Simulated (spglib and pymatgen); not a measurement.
```cif
data_Co8Ge20Lu10
_chemical_formula_sum 'Lu10 Co8 Ge20'
_space_group_name_H-M_alt 'P4/mbm'
_space_group_IT_number 127
_space_group_name_Hall '-P 4 2ab'
_cell_length_a 12.65522
_cell_length_b 12.65522
_cell_length_c 4.09786
_cell_angle_alpha 90.000
_cell_angle_beta 90.000
_cell_angle_gamma 90.000
loop_
_atom_site_label
_atom_site_type_symbol
_atom_site_symmetry_multiplicity
_atom_site_Wyckoff_symbol
_atom_site_fract_x
_atom_site_fract_y
_atom_site_fract_z
_atom_site_occupancy
Lu1 Lu 2 a 0.00000 0.00000 0.00000 1
Lu2 Lu 4 h 0.32531 0.17469 0.50000 1
Lu3 Lu 4 h 0.11401 0.38599 0.50000 1
Co1 Co 8 i 0.24662 0.02198 0.00000 1
Ge1 Ge 4 g 0.43182 0.06818 0.00000 1
Ge2 Ge 8 i 0.15778 0.19649 0.00000 1
Ge3 Ge 8 j 0.16321 0.00734 0.50000 1
```

Problem. List the strongest reflections for Cu Kα radiation (λ = 1.54184 Å).

Solution. Simulated powder pattern, Cu Kα, λ = 1.54184 Å (kinematic, ideal powder, no thermal factors, no anomalous dispersion; the 30 strongest lines at most, above 1 %, up to 2θ = 90°):

```csv
2θ (°),d (Å),I/Imax (%),hkl
22.21,4.002,16,(310)
23.88,3.726,12,(111)
25.38,3.510,7.1,(320)
29.09,3.069,6.9,(410)
29.96,2.983,8.1,(330)
31.24,2.863,11,(311)
33.62,2.666,53,(321)
35.86,2.504,42,(401)
36.19,2.482,32,(510)
36.58,2.457,31,(411)
37.29,2.412,100,(331)
38.67,2.329,20,(421)
40.31,2.237,8.9,(440)
42.88,2.109,13,(600)
43.50,2.081,19,(610)
44.20,2.049,42,(002)
45.92,1.976,16,(540)
52.65,1.738,8.0,(720)
56.07,1.640,10,(551)+(711)
57.60,1.600,18,(721)
58.41,1.580,16,(512)
62.25,1.491,7.1,(660)
63.28,1.470,8.1,(602)
63.46,1.466,7.4,(811)+(741)
63.75,1.460,12,(612)
65.63,1.422,11,(542)
70.40,1.337,14,(841)
74.86,1.268,10,(931)
76.74,1.242,12,(333)
79.48,1.206,7.1,(662)
```

The structure is the DFT-relaxed one (GGA, GGA+U or r2SCAN) of Materials Project entry mp-1200552. (spglib and pymatgen; tolerance 0.01 Å.)
